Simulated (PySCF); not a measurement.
Gas-phase reaction: 6 SiH + 3 H2 ⇌ 2 c-Si3H6

Energies from PySCF (xtb for GFN2), thermal terms from the rigid-rotor harmonic-oscillator model, ideal gas at 1 bar. † marks an energy on the PBE0/def2-TZVP geometry and frequencies; other levels use their own. MP2 freezes the core. Open shells (unrestricted): SiH (multiplicity 2, electronic degeneracy 4); the rest are closed-shell singlets. GFN2 has no spin-polarisation term. Spin-orbit splitting is ignored; it lowers the true energy and changes the entropy of SiH. c-Si3H6: computed as isolated molecules; such fragments, hydroxides, amides, oligomers or adducts are transient or little studied in the gas. MP2 isn't extrapolated to the basis-set limit; its ΔH°(298 K) is -1668.2 kJ in def2-SVP and -1750.0 kJ in def2-TZVPP. The harmonic model lacks anharmonicity and excited electronic states, which grow with temperature; levels with a mode under 35 cm⁻¹ are left out.

```
level            ΔE electronic, kJ  ΔH°(298 K), kJ  ΔS°(298 K), J/K  ΔG°(600 K), kJ
---------------  -----------------  --------------  ---------------  --------------
GFN2-xTB                     -1717           -1642             -944           -1074
HF/def2-TZVP†                -1385           -1318             -966            -735
MP2/def2-TZVPP†              -1817           -1750             -966           -1168
PBE/def2-SVP                 -1841           -1777             -963           -1197
PBE/def2-TZVP†               -1818           -1751             -966           -1168
```
ΔH° is lowest at PBE/def2-SVP and highest at HF/def2-TZVP†. No reference value is set beside these.
